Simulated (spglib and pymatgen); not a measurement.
Simulated powder pattern, Co Kα, λ = 1.79026 Å (kinematic, ideal powder, no thermal factors, no anomalous dispersion; the 14 strongest lines at most, above 1 %, up to 2θ = 90°):

```json
[
 {"2θ (°)": "18.80", "I/Imax (%)": "74"},
 {"2θ (°)": "21.74", "I/Imax (%)": "33"},
 {"2θ (°)": "30.94", "I/Imax (%)": "56"},
 {"2θ (°)": "34.70", "I/Imax (%)": "100"},
 {"2θ (°)": "36.45", "I/Imax (%)": "28"},
 {"2θ (°)": "41.32", "I/Imax (%)": "44"},
 {"2θ (°)": "49.89", "I/Imax (%)": "16"},
 {"2θ (°)": "51.21", "I/Imax (%)": "11"},
 {"2θ (°)": "55.03", "I/Imax (%)": "19"},
 {"2θ (°)": "57.48", "I/Imax (%)": "32"},
 {"2θ (°)": "58.68", "I/Imax (%)": "17"},
 {"2θ (°)": "71.08", "I/Imax (%)": "12"},
 {"2θ (°)": "74.29", "I/Imax (%)": "11"},
 {"2θ (°)": "87.73", "I/Imax (%)": "13"}
]
```

Which structure gives this pattern?
A. SbS8Cl3, P-1 (No. 2), a = 8.2523 Å, b = 8.8861 Å, c = 10.9618 Å, α = 95.57°, β = 107.60°, γ = 111.25°
B. CoSbS, Pbca (No. 61), a = 5.8603 Å, b = 5.9360 Å, c = 11.6982 Å, α = β = γ = 90.00°
C. KSbO3, Fd-3m, origin choice 1 (No. 227), a = b = c = 10.6287 Å, α = β = γ = 90.00°
D. K3SbS3, P2₁3 (No. 198), a = b = c = 9.4924 Å, α = β = γ = 90.00°

D, K3SbS3, P2₁3 (No. 198), a = b = c = 9.4924 Å, α = β = γ = 90.00°

Other candidates: KSbO3, DFT-relaxed, Materials Project mp-16293; SbS8Cl3, DFT-relaxed, Materials Project mp-28064; CoSbS, DFT-relaxed, Materials Project mp-1191202.

Coordinates from mp-1194266 of the Materials Project (computed, not measured). (spglib and pymatgen; tolerance 0.01 Å.)
